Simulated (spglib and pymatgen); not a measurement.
```yaml
crystal:
  lattice:
    - [0.00000, 5.62397, 5.62397]
    - [5.62397, 0.00000, 5.62397]
    - [5.62397, 5.62397, 0.00000]
  atoms:
    - { symbol: Rb, position: [0.75000, 0.75000, 0.75000] }
    - { symbol: Rb, position: [0.25000, 0.25000, 0.25000] }
    - { symbol: Na, position: [0.50000, 0.50000, 0.50000] }
    - { symbol: In, position: [0.00000, 0.00000, 0.00000] }
    - { symbol: Br, position: [0.75938, 0.24062, 0.24062] }
    - { symbol: Br, position: [0.24062, 0.75938, 0.75938] }
    - { symbol: Br, position: [0.24062, 0.75938, 0.24062] }
    - { symbol: Br, position: [0.75938, 0.24062, 0.75938] }
    - { symbol: Br, position: [0.24062, 0.24062, 0.75938] }
    - { symbol: Br, position: [0.75938, 0.75938, 0.24062] }
```

**Question.** Compute the reciprocal basis b1, b2, b3 (a_i·b_j = 2π δ_ij).

**Answer.** rows in 1/Å:
```
-0.5586   0.5586   0.5586
 0.5586  -0.5586   0.5586
 0.5586   0.5586  -0.5586
```

Zone volume 0.6972 Å⁻³.

**Question.** How many irreducible k-points remain of a Γ-centred 5×5×5 mesh, with time reversal?

**Answer.** 10 of 125.

Structure: Materials Project mp-1114017, relaxed with DFT. (spglib and pymatgen; tolerance 0.01 Å.)
